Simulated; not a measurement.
## SbIrO4, from a guessed structure to a relaxed one

This structure for SbIrO4 is made up. Its elements were placed in a known structure type with a cell scaled to their sizes. What cell does the guess relax to, and how far off was it?

Method: DFT, PBEsol, plane-wave PAW, files of the set soft_1, scalar-relativistic, no spin, cell and ions relaxed at zero pressure; PAW set soft_1.

### 1. The structure

Symmetry: C2/m, No. 12, monoclinic system. The conventional cell has a = 11.050 Å, b = 2.917 Å, c = 4.727 Å, α = 90.00°, β = 112.34°, γ = 90.00°. Nearest to Ir lie 6 O at 2.01 to 2.07 Å. Sb has 6 O at 2.07 to 2.12 Å nearest. Nearest to O lie 2 Sb at 2.07 Å and 1 Ir at 2.07 Å. Nearest to O lie 2 Ir at 2.01 Å and 1 Sb at 2.12 Å. Farther neighbours and most contacts between anions are not listed.

### 2. Relaxing cell and atoms

The guessed cell has no reason to be at equilibrium. It is relaxed with the atoms, within the space group of the guess.

input.yaml reads:

```yaml
crystal:
  lattice:
    - [5.525, -1.4585, 0.0]
    - [5.525, 1.4585, 0.0]
    - [-1.796742084, 0.0, 4.372213042]
  atoms:
    - { symbol: Ir, position: [0.5, 0.5, 0.5] }
    - { symbol: Sb, position: [0.0, 0.0, 0.0] }
    - { symbol: O, position: [0.624, 0.624, 0.9559] }
    - { symbol: O, position: [0.8802, 0.8802, 0.5286] }
    - { symbol: O, position: [0.376, 0.376, 0.0441] }
    - { symbol: O, position: [0.1198, 0.1198, 0.4714] }
kpoints:
  mp_grid: { grid: [9, 9, 6] }
scf:
  occupations: { method: fermi_dirac, width: 0.05 }
hamiltonian:
  xc: pbesol
  pseudopotentials: { kind: paw, paw: { folder: soft_1 }, xc_functional: pbe }
relax:
  f_tol: 0.015
  max_steps: 70
  cell: {}
output:
  forces: true
  stress: true
```

The run is started by

```bash
$ dft run input.yaml --threads 4 --pin off --max-ram 10240MiB --backend cpu --events-out ev --progress --plain --runs-dir out
```

Numbers of over 12 decimals in the logs are rounded to 6 here.

The log of the run:

```text
Engine: dft, aarch64-unknown-linux-gnu
Pseudopotentials: kind: paw
Pseudopotential: Ir, paw, valence charge 17, recommended cutoff 420 eV (normal), soft_1/Ir.paw
Pseudopotential: Sb, paw, valence charge 15, recommended cutoff 420 eV (normal), soft_1/Sb.paw
Pseudopotential: O, paw, valence charge 6, recommended cutoff 420 eV (normal), soft_1/O.paw
Functional definition: PBEsol
  exchange = pbesol_x
  correlation = pbesol_c
Crystal: 6 atoms, lattice volume = 70.464 Å³
Basis set: ecut = 420 eV, 1367 PW (Γ), exchange–correlation on 80×80×64 points (8 copies of the dense FFT grid, shifted against one another)
Bands: 34, of which v1, the nominal top of the filled ones, is band 28 counted from 1 (27 counted from 0)
Symmetry: 4 space group operations
Space group: C2/m (ITA 12), of the structure as read, at distance tolerance 4.1e-5 Å
k-points: 140 of 486
Non-local potential: Ir, projectors of the file, l = 0: 3, l = 1: 2, l = 2: 2, l = 3: 1
Non-local potential: Sb, projectors of the file, l = 0: 2, l = 1: 2, l = 2: 2, l = 3: 1
Non-local potential: O, projectors of the file, l = 0: 2, l = 1: 2, l = 2: 1
PAW form: soft (Blöchl's): semilocal exchange-correlation on the pseudo side does not see the compensation charge
PAW frozen core: Ir, regenerated for the run's functional, and the local potential with it (the file was generated under x = pbe(κ = 0.804, μ = 0.219515), c = pbe(β = 0.066725))
PAW frozen core: Sb, regenerated for the run's functional, and the local potential with it (the file was generated under x = pbe(κ = 0.804, μ = 0.219515), c = pbe(β = 0.066725))
PAW frozen core: O, regenerated for the run's functional, and the local potential with it (the file was generated under x = pbe(κ = 0.804, μ = 0.219515), c = pbe(β = 0.066725))
PAW one-centre angular grid: Ir, 590 points (default); XC on 64 Gauss nodes
PAW one-centre angular grid: Sb, 590 points (default); XC on 64 Gauss nodes
PAW one-centre angular grid: O, 110 points (default); XC on 64 Gauss nodes
Initial density: superposition of atomic densities (chi_scale 0.1, normalization cell, long waves kept (reshape's long-wave potential 0.26 eV rms))
Initial wavefunctions: pseudopotential atomic-orbital guess
Functional: x = pbesol(κ = 0.804, μ = 0.123457), c = pbesol(β = 0.046)
SCF iter   1: F=—  HF=-20447.179454 eV  |F-HF|=—  |Δ(HF+E_count)|=         —  Δρ=1.08e-1  dr2=1.03e1  ethr=3.10e-3  ⟨swp⟩=7.8  Hψ=22455  notcnv=0
preconditioner: auto → Resta (q_TF=auto, 2.626 Å⁻¹)  ε∞=4.3  [insulator: Δε(μ)=1.111 eV  Ē_g=16.789 eV  σ=0.050 eV  W_gap=1.00  n_scr=20 (ndim 8)  ℏωp=30.6 eV  f_vac=0.085  D(μ)=0.00/eV (n_scr^D=0)  ε∞_Penn≈4.3]
SCF iter   2: F=—  HF=-20445.269854 eV  |F-HF|=—  |Δ(HF+E_count)|=    1.91e0  Δρ=5.82e-2  dr2=1.47e0  ethr=3.10e-3  ⟨swp⟩=3.0  Hψ=10989  notcnv=0  defer=176
preconditioner: auto → LDOS  [metal: Δε(μ)=0.060 eV  Ē_g=16.870 eV  σ=0.050 eV  W_gap=0.27  n_scr=20 (ndim 8)  ℏωp=30.6 eV  f_vac=0.087  D(μ)=2.08/eV (n_scr^D=12)  β→1.0]
SCF iter   3: F=—  HF=-20444.984061 eV  |F-HF|=—  |Δ(HF+E_count)|=   2.86e-1  Δρ=1.63e-2  dr2=8.44e-2  ethr=2.63e-3  ⟨swp⟩=3.0  Hψ=9044  notcnv=0  defer=140
SCF iter   4: F=—  HF=-20444.980309 eV  |F-HF|=—  |Δ(HF+E_count)|=   3.75e-3  Δρ=3.47e-3  dr2=1.05e-2  ethr=1.51e-4  ⟨swp⟩=2.2  Hψ=7586  notcnv=0  defer=140
SCF iter   5: F=—  HF=-20444.978501 eV  |F-HF|=—  |Δ(HF+E_count)|=   1.81e-3  Δρ=1.34e-3  dr2=1.03e-3  ethr=1.87e-5  ⟨swp⟩=2.0  Hψ=7151  notcnv=0  defer=140
SCF iter   6: F=—  HF=-20444.978388 eV  |F-HF|=—  |Δ(HF+E_count)|=   1.13e-4  Δρ=4.11e-4  dr2=1.55e-4  ethr=1.83e-6  ⟨swp⟩=2.0  Hψ=7054  notcnv=0  defer=140
SCF iter   7: F=—  HF=-20444.978381 eV  |F-HF|=—  |Δ(HF+E_count)|=   6.31e-6  Δρ=1.05e-4  dr2=1.14e-5  ethr=2.77e-7  ⟨swp⟩=2.2  Hψ=6526  notcnv=0  defer=140
SCF iter   8: F=—  HF=-20444.978380 eV  |F-HF|=—  |Δ(HF+E_count)|=   1.45e-6  Δρ=3.67e-5  dr2=1.06e-6  ethr=2.04e-8  ⟨swp⟩=2.3  Hψ=6884  notcnv=0  defer=140
SCF iter   9: F=-20444.978380 eV  HF=-20444.978380 eV  |F-HF|=5.51e-8  |Δ(HF+E_count)|=   7.51e-8  Δρ=1.22e-5  dr2=8.31e-8  ethr=1.79e-10  ⟨swp⟩=4.1  Hψ=22325  notcnv=0
SCF 1 converged in 9 iterations: F = -20444.978380 eV  dr2 = 8.31e-8
  greatest PAW one-centre occupation: 1.000 electrons in one spin orbital (limit 2), on the Ir atom at site 0 (counted from 0), in its partial waves of l = 0
relax step   1: F+E_penalty+E_count = -20444.97837966 eV  Δ(F+E_penalty+E_count) = +0.000e0 eV  max|allowed force component| = 1.781e0 eV/Å  Δτ_max = 0.0000 Å  P = +18.968 GPa  Ω = 70.464 Å³  (9 SCF iters, dr2 threshold 1.00e-7 eV, accepted)
Crystal: 6 atoms, lattice volume = 75.997 Å³
Basis set: ecut = 420 eV, 1481 PW (Γ), exchange–correlation on 80×80×64 points (8 copies of the dense FFT grid, shifted against one another)
Initial density: handed on by an earlier stage of this run
Initial wavefunctions: those handed on with the density
iter 1 solved again at ethr=4.33e-4 eV; its pass at ethr=3.10e-3 eV (dr2=2.43e-1 eV) is discarded
SCF iter   1: F=—  HF=-20446.552799 eV  |F-HF|=—  |Δ(HF+E_count)|=         —  Δρ=2.05e-2  dr2=2.43e-1  ethr=4.33e-4  ⟨swp⟩=1.1  Hψ=27807  notcnv=0
preconditioner: auto → Resta (q_TF=auto, 2.593 Å⁻¹)  ε∞=4.2  [insulator: Δε(μ)=0.324 eV  Ē_g=16.576 eV  σ=0.050 eV  W_gap=0.90  n_scr=22 (ndim 8)  ℏωp=29.5 eV  f_vac=0.170  D(μ)=0.05/eV (n_scr^D=0)  ε∞_Penn≈4.2]
SCF iter   2: F=—  HF=-20446.506017 eV  |F-HF|=—  |Δ(HF+E_count)|=   4.68e-2  Δρ=9.71e-3  dr2=4.65e-2  ethr=4.33e-4  ⟨swp⟩=2.0  Hψ=7112  notcnv=0
SCF iter   3: F=—  HF=-20446.497960 eV  |F-HF|=—  |Δ(HF+E_count)|=   8.06e-3  Δρ=4.40e-3  dr2=1.28e-2  ethr=8.31e-5  ⟨swp⟩=2.1  Hψ=7801  notcnv=0  defer=147
SCF iter   4: F=—  HF=-20446.495736 eV  |F-HF|=—  |Δ(HF+E_count)|=   2.22e-3  Δρ=1.13e-3  dr2=8.75e-4  ethr=2.28e-5  ⟨swp⟩=2.0  Hψ=6550  notcnv=0  defer=147
SCF iter   5: F=—  HF=-20446.495825 eV  |F-HF|=—  |Δ(HF+E_count)|=   8.92e-5  Δρ=7.28e-4  dr2=4.46e-4  ethr=1.56e-6  ⟨swp⟩=2.0  Hψ=6812  notcnv=0  defer=147
SCF iter   6: F=—  HF=-20446.495843 eV  |F-HF|=—  |Δ(HF+E_count)|=   1.85e-5  Δρ=1.83e-4  dr2=3.09e-5  ethr=7.96e-7  ⟨swp⟩=2.0  Hψ=6370  notcnv=0  defer=147
SCF iter   7: F=—  HF=-20446.495866 eV  |F-HF|=—  |Δ(HF+E_count)|=   2.22e-5  Δρ=6.84e-5  dr2=3.33e-6  ethr=5.52e-8  ⟨swp⟩=2.0  Hψ=6967  notcnv=0  defer=147
SCF iter   8: F=-20446.495872 eV  HF=-20446.495871 eV  |F-HF|=2.72e-7  |Δ(HF+E_count)|=   5.64e-6  Δρ=1.33e-5  dr2=1.26e-7  ethr=1.07e-9  ⟨swp⟩=5.3  Hψ=18473  notcnv=0
SCF 2 converged in 8 iterations: F = -20446.495872 eV  dr2 = 1.26e-7
[...]
[... from here on, the SCF cycles and remarks between the steps are left out ...]
relax step   4: F+E_penalty+E_count = -20447.56828012 eV  Δ(F+E_penalty+E_count) = -2.198e-1 eV  max|allowed force component| = 5.403e-1 eV/Å  Δτ_max = 0.0745 Å  P = -3.606 GPa  Ω = 82.742 Å³  energy of the carried Pulay correction = -3.203e-2 eV  (8 SCF iters, dr2 threshold 6.00e-7 eV, accepted)
relax step   5: F+E_penalty+E_count = -20447.61494112 eV  Δ(F+E_penalty+E_count) = -4.666e-2 eV  max|allowed force component| = 1.984e-1 eV/Å  Δτ_max = 0.0243 Å  P = -1.438 GPa  Ω = 81.087 Å³  energy of the carried Pulay correction = -2.802e-2 eV  (7 SCF iters, dr2 threshold 6.00e-7 eV, accepted)
relax step   6: F+E_penalty+E_count = -20447.62949045 eV  Δ(F+E_penalty+E_count) = -1.455e-2 eV  max|allowed force component| = 5.403e-2 eV/Å  Δτ_max = 0.0275 Å  P = +0.022 GPa  Ω = 79.156 Å³  energy of the carried Pulay correction = -2.322e-2 eV  (6 SCF iters, dr2 threshold 6.00e-7 eV, accepted)
relax step   7: F+E_penalty+E_count = -20447.63143419 eV  Δ(F+E_penalty+E_count) = -1.944e-3 eV  max|allowed force component| = 2.506e-2 eV/Å  Δτ_max = 0.0089 Å  P = +0.095 GPa  Ω = 78.638 Å³  energy of the carried Pulay correction = -2.191e-2 eV  (7 SCF iters, dr2 threshold 1.82e-7 eV, accepted)
relax step   8: F+E_penalty+E_count = -20447.63214674 eV  Δ(F+E_penalty+E_count) = -7.126e-4 eV  max|allowed force component| = 1.263e-3 eV/Å  Δτ_max = 0.0047 Å  P = -0.003 GPa  Ω = 78.405 Å³  energy of the carried Pulay correction = -2.132e-2 eV  (7 SCF iters, dr2 threshold 5.67e-8 eV, accepted)
relax step   9: F+E_penalty+E_count = -20447.75991853 eV  Δ(F+E_penalty+E_count) = -1.278e-1 eV  max|allowed force component| = 1.170e-2 eV/Å  Δτ_max = 0.0000 Å  P = +2.129 GPa  Ω = 78.405 Å³  stress off target by 3.65e0 GPa  SCF on the basis re-selected at this cell (its energy is not comparable with the rows above)  (9 SCF iters)
relax step  10: F+E_penalty+E_count = -20447.76712483 eV  Δ(F+E_penalty+E_count) = -7.206e-3 eV  max|allowed force component| = 1.017e-1 eV/Å  Δτ_max = 0.0125 Å  P = +0.233 GPa  Ω = 79.292 Å³  energy of the carried Pulay correction = -2.320e-3 eV  (6 SCF iters, dr2 threshold 6.00e-7 eV, accepted)
relax step  11: F+E_penalty+E_count = -20447.76774246 eV  Δ(F+E_penalty+E_count) = -6.176e-4 eV  max|allowed force component| = 2.574e-2 eV/Å  Δτ_max = 0.0178 Å  P = +0.134 GPa  Ω = 79.921 Å³  energy of the carried Pulay correction = -4.181e-3 eV  (7 SCF iters, dr2 threshold 6.00e-7 eV, accepted)
relax step  12: F+E_penalty+E_count = -20447.76745754 eV  Δ(F+E_penalty+E_count) = +2.849e-4 eV  max|allowed force component| = 5.808e-3 eV/Å  Δτ_max = 0.0021 Å  P = -0.009 GPa  Ω = 80.051 Å³  energy of the carried Pulay correction = -4.621e-3 eV  (5 SCF iters, dr2 threshold 9.87e-8 eV, accepted)
relax step  13: F+E_penalty+E_count = -20447.76747521 eV  Δ(F+E_penalty+E_count) = -1.768e-5 eV  max|allowed force component| = 3.122e-3 eV/Å  Δτ_max = 0.0013 Å  P = -0.021 GPa  Ω = 80.052 Å³  energy of the carried Pulay correction = -4.627e-3 eV  (8 SCF iters, accepted)
relax step  14: F+E_penalty+E_count = -20447.76772362 eV  Δ(F+E_penalty+E_count) = -2.484e-4 eV  max|allowed force component| = 5.036e-3 eV/Å  Δτ_max = 0.0039 Å  P = -0.022 GPa  Ω = 79.986 Å³  energy of the carried Pulay correction = -4.418e-3 eV  (9 SCF iters, accepted)
relax step  15: F+E_penalty+E_count = -20447.77248856 eV  Δ(F+E_penalty+E_count) = -4.765e-3 eV  max|allowed force component| = 4.436e-3 eV/Å  Δτ_max = 0.0000 Å  P = -0.005 GPa  Ω = 79.986 Å³  stress off target by 7.30e-2 GPa  SCF on the basis re-selected at this cell (its energy is not comparable with the rows above)  (7 SCF iters)
relax step  16: F+E_penalty+E_count = -20447.77260144 eV  Δ(F+E_penalty+E_count) = -1.129e-4 eV  max|allowed force component| = 2.977e-3 eV/Å  Δτ_max = 0.0056 Å  P = -0.006 GPa  Ω = 79.992 Å³  energy of the carried Pulay correction = -2.192e-5 eV  (7 SCF iters, dr2 threshold 1.33e-8 eV, accepted)
iter 1 solved again at ethr=8.02e-8 eV; its pass at ethr=3.10e-3 eV (dr2=4.49e-5 eV) is discarded
SCF iter   1: F=—  HF=-20447.772647 eV  |F-HF|=—  |Δ(HF+E_count)|=         —  Δρ=3.49e-5  dr2=8.72e-8  ethr=8.02e-8  ⟨swp⟩=4.1  Hψ=36798  notcnv=0
SCF iter   2: F=—  HF=-20447.772649 eV  |F-HF|=—  |Δ(HF+E_count)|=   2.76e-6  Δρ=1.77e-5  dr2=2.14e-8  ethr=1.56e-10  ⟨swp⟩=2.5  Hψ=8339  notcnv=0
SCF iter   3: F=—  HF=-20447.772651 eV  |F-HF|=—  |Δ(HF+E_count)|=   1.27e-6  Δρ=4.49e-6  dr2=1.27e-8  ethr=3.83e-11  ⟨swp⟩=2.0  Hψ=7263  notcnv=0
SCF iter   4: F=—  HF=-20447.772651 eV  |F-HF|=—  |Δ(HF+E_count)|=   2.10e-8  Δρ=4.99e-7  dr2=2.02e-10  ethr=2.27e-11  ⟨swp⟩=2.0  Hψ=6475  notcnv=0
SCF iter   5: F=-20447.772651 eV  HF=-20447.772651 eV  |F-HF|=6.55e-11  |Δ(HF+E_count)|=  1.56e-10  Δρ=2.08e-7  dr2=4.93e-11  ethr=1.00e-12  ⟨swp⟩=5.0  Hψ=18050  notcnv=0
SCF 17 converged in 5 iterations: F = -20447.772651 eV  dr2 = 4.93e-11
relax step  17: F+E_penalty+E_count = -20447.77265056 eV  Δ(F+E_penalty+E_count) = -4.912e-5 eV  max|allowed force component| = 3.066e-3 eV/Å  Δτ_max = 0.0000 Å  P = -0.005 GPa  Ω = 79.992 Å³  stress off target by 2.23e-2 GPa  SCF on the basis re-selected at this cell (its energy is not comparable with the rows above)  (5 SCF iters)
basis re-selected at this cell: Δ(F+E_penalty+E_count) = -4.912e-5 eV, ΔP = +0.001 GPa vs the last step (what re-selecting the basis moved, of the pressure what is left beyond the Pulay correction that the steps carried, after the strain that the cell walked since its last selection, with what the two solves' SCF thresholds leave and, on support functions, any second-order correction that the steps lacked; it is no m [...]
SCF converged after 5 iterations
Free energy (F): -20447.772651 eV
Harris-Foulkes:  -20447.772651 eV  (|F-HF|=6.55e-11)
Internal energy: -20447.772629 eV  (E = F + TS)
E sigma→0 (E₀):  -20447.772640 eV
Entropy (-TS):   -0.000021 eV (-0.004 meV/atom)
Fermi energy:    10.522406 eV
--- Per-component energies (eV) ---
  E_band       = -510.040520
  E_kinetic    = 1373.976003
  E_local      = -5665.193577  (includes V_loc(G=0)·N_el)
  E_nonlocal   = 797.309641
  E_hartree    = 2251.196265
  E_xc         = -607.667410
  E_vxc        = -707.047660  (∫ρ·V_xc dr)
  E_paw        = -14224.768973  (= ΣΔE_a)
  E_vpaw       = -811.481244  (= ΣTr[D̂ρ^β])
  E_aug_tail   = 0.003722  (compensation charges beyond the density's cutoff)
  E_ewald      = -4373.366655
  E_core_change = 0.738355  (= ΣΔE_core)
  E_smearing   = -0.000021  (= −TS)
  E_closure    = 0.000000  (closes the sum)
  Σ components = -20447.772651   (vs F -20447.772651, Δ=0.00e0)
--- Forces (eV/Å), atoms counted from 1 ---
  atom   1  Ir     0.00000000     0.00000000    -0.00000000
  atom   2  Sb    -0.00000000     0.00000000     0.00000000
  atom   3  O     -0.00027636     0.00000000     0.00306620
  atom   4  O      0.00217105     0.00000000    -0.00081984
  atom   5  O      0.00027636    -0.00000000    -0.00306620
  atom   6  O     -0.00217105    -0.00000000     0.00081984
  max |Σ_I F_I| component: 2.17e-19 eV/Å
--- Stress (GPa, compression-positive) ---
        0.014587       0.000000      -0.014001
        0.000000      -0.022287       0.000000
       -0.014000       0.000000      -0.007610
  P = ⅓ Tr σ = -0.0051 GPa (-0.051 kbar)
--- Relaxed structure (14 steps of the walk, 14 accepted, 3 SCFs on fresh bases) ---
  F+E_penalty+E_count = -20447.77265056 eV   max|allowed force component| = 3.066e-3 eV/Å   (the final SCF, on the basis selected at the relaxed cell)
  cell:  # Å, volume = 79.9917 Å³
    - [5.277474, -1.598192, -0.548476]
    - [5.277474, 1.598192, -0.548476]
    - [-2.150283, -1.3172675648435185e-16, 4.965458]
  atoms:
    - { symbol: Ir, position: [0.5, 0.500000, 0.500000] }
    - { symbol: Sb, position: [0, 0, 0] }
    - { symbol: O, position: [0.607726, 0.607726, 0.928033] }
    - { symbol: O, position: [0.900300, 0.900300, 0.564113] }
    - { symbol: O, position: [0.392274, 0.392274, 0.071967] }
    - { symbol: O, position: [0.099700, 0.099700, 0.435887] }
```

Run time: 76 s. Hardware: 4 threads of Arm Neoverse V1, shared host; peak memory 0.63 GiB; 4.9 min of CPU time.

This run has no spin polarisation, although Ir can carry a moment.

The steps of the relaxation:

| step | energy less that of the first step (eV) | largest force component (eV/Å) | pressure (GPa) | volume (Å³) |
| --- | --- | --- | --- | --- |
| 1 | 0.0000 | 1.7810 | 18.97 | 70.46 |
| 2 | -1.5175 | 1.3981 | 5.62 | 76.00 |
| 3 | -2.3701 | 1.0433 | 0.64 | 79.75 |
| 4 | -2.5899 | 0.5403 | -3.61 | 82.74 |
| 5 | -2.6366 | 0.1984 | -1.44 | 81.09 |
| 6 | -2.6511 | 0.0540 | 0.02 | 79.16 |
| 7 | -2.6531 | 0.0251 | 0.09 | 78.64 |
| 8 | -2.6538 | 0.0013 | 0.00 | 78.41 |
| 9* | -2.7815 | 0.0117 | 2.13 | 78.41 |
| 10 | -2.7887 | 0.1017 | 0.23 | 79.29 |
| 11 | -2.7894 | 0.0257 | 0.13 | 79.92 |
| 12 | -2.7891 | 0.0058 | -0.01 | 80.05 |
| 13 | -2.7891 | 0.0031 | -0.02 | 80.05 |
| 14 | -2.7893 | 0.0050 | -0.02 | 79.99 |
| 15* | -2.7941 | 0.0044 | 0.00 | 79.99 |
| 16 | -2.7942 | 0.0030 | -0.01 | 79.99 |
| 17* | -2.7943 | 0.0031 | -0.01 | 79.99 |

Relaxation steps marked * repeat the geometry before them on a plane-wave basis chosen anew for their cell, so energy and pressure can jump there.

Forces are held to the 4 operations that the run works with; a distortion that breaks them can't arise in this run.

| cell as run | before | after | change |
| --- | --- | --- | --- |
| a (Å) | 5.714 | 5.541 | -3.0 % |
| b (Å) | 5.714 | 5.541 | -3.0 % |
| c (Å) | 4.727 | 5.411 | +14.5 % |
| α (°) | 111.56 | 117.99 | +5.8 % |
| β (°) | 111.56 | 117.99 | +5.8 % |
| γ (°) | 29.58 | 33.53 | +13.4 % |
| volume (Å³/atom) | 11.74 | 13.33 | +13.5 % |

The atoms that moved most (Å, as changes of fractional coordinates times the final cell):

| atom | dx | dy | dz | length |
| --- | --- | --- | --- | --- |
| O6 | -0.136 | 0.000 | -0.154 | 0.206 |
| O4 | 0.136 | 0.000 | 0.154 | 0.206 |
| O5 | 0.112 | 0.000 | 0.121 | 0.164 |
| O3 | -0.112 | 0.000 | -0.121 | 0.164 |

The relaxed structure:

```cif
data_structure
_symmetry_space_group_name_H-M 'P 1'
_symmetry_Int_Tables_number 1
_cell_length_a 5.5414
_cell_length_b 5.5414
_cell_length_c 5.4111
_cell_angle_alpha 117.988
_cell_angle_beta 117.988
_cell_angle_gamma 33.526
_cell_volume 79.99
loop_
_atom_site_label
_atom_site_type_symbol
_atom_site_fract_x
_atom_site_fract_y
_atom_site_fract_z
_atom_site_occupancy
Ir1 Ir 0.50000 0.50000 0.50000 1
Sb2 Sb 0.00000 0.00000 0.00000 1
O3 O 0.60773 0.60773 0.92803 1
O4 O 0.90030 0.90030 0.56411 1
O5 O 0.39227 0.39227 0.07197 1
O6 O 0.09970 0.09970 0.43589 1
```

Numbers from this step:

* free energy: -20447.7727 eV
* Fermi energy: 10.52 eV
* gap by band count: 0.7470 eV
* electrons: 56
* symmetry operations: 4
* pressure: -0.005103 GPa

The shortest distance of each pair, which need not be the same contact before and after:

| pair | guess (Å) | relaxed (Å) |
| --- | --- | --- |
| Ir–O | 2.008 | 2.019 |
| O–Sb | 2.065 | 2.058 |
| O–O | 2.701 | 2.529 |
| Ir–Sb | 2.777 | 3.142 |
| Ir–Ir | 2.917 | 3.196 |

The relaxation ends with a largest force component of 0.0031 eV/Å and a pressure of -0.01 GPa.

### 3. What came out

```json
{
  "space group, relaxed": "C2/m",
  "conventional cell": "a = 10.612, b = 3.196, c = 5.411 Å; α = 90.0°, β = 119.3°, γ = 90.0°",
  "volume per atom": "13.33 Å³ (guess 11.74)"
}
```

In words: SbIrO4 relaxes to C2/m with a = 10.612, b = 3.196 and c = 5.411 Å. The guessed volume was 12 % too small. The space group C2/m was held in the relaxation, so the end point is a stationary structure within it and may be a saddle against distortions or other arrangements. Mesh and cutoff weren't tested. A vector of the cell changed its length by 14 %, more than the volume shows. Spin-orbit coupling is left out, which can matter for elements this heavy. No dispersion term is used, so weakly bound directions may come out too long. The runs have no spin, and magnetism wasn't tested. Nothing here tests whether the compound is stable against decomposition.

[Logs are printed without paths, hosts, clocks, repeated set-up lines and the standing remarks that a program may print on its own settings, such as how far it seeks lower states.]

[Hosts, paths, dates, database ids (printed as entryN), source tags and the programs' standing remarks are cut or masked in the printed files.]
